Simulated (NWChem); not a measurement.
Molecule: C2H4OSe; SMILES C1OC[Se]1

```xyz
8

C      0.0000     1.0984     0.8376
O      0.0000     0.0000     1.7124
C      0.0000    -1.0984     0.8376
Se     0.0000     0.0000    -0.8091
H      0.9037     1.7222     0.9399
H     -0.9037     1.7222     0.9399
H     -0.9037    -1.7222     0.9399
H      0.9037    -1.7222     0.9399
```
Atoms are numbered in this order, from 1.

All runs: NWChem. Geometry: optimised at PBE0/def2-SVP. Ions are spin-unrestricted doublets at the neutral geometry; other ion states weren't tried.

```json
[
 {"level": "B3LYP/aug-cc-pVDZ", "vertical ionisation energy, ΔSCF (eV)": "(withheld)", "−ε(HOMO) (eV)": "(withheld)", "ΔSCF minus −ε(HOMO) (eV)": "(withheld)"},
 {"level": "PBE/aug-cc-pVDZ", "vertical ionisation energy, ΔSCF (eV)": "8.38", "−ε(HOMO) (eV)": "5.19", "ΔSCF minus −ε(HOMO) (eV)": "3.19"},
 {"level": "BHandHLYP/aug-cc-pVDZ", "vertical ionisation energy, ΔSCF (eV)": "8.65", "−ε(HOMO) (eV)": "7.43", "ΔSCF minus −ε(HOMO) (eV)": "1.22"}
]
```

Problem. Complete the blanks.

Solution. 
- B3LYP/aug-cc-pVDZ, vertical ionisation energy, ΔSCF (eV): 8.66
- B3LYP/aug-cc-pVDZ, −ε(HOMO) (eV): 6.17
- B3LYP/aug-cc-pVDZ, ΔSCF minus −ε(HOMO) (eV): 2.49
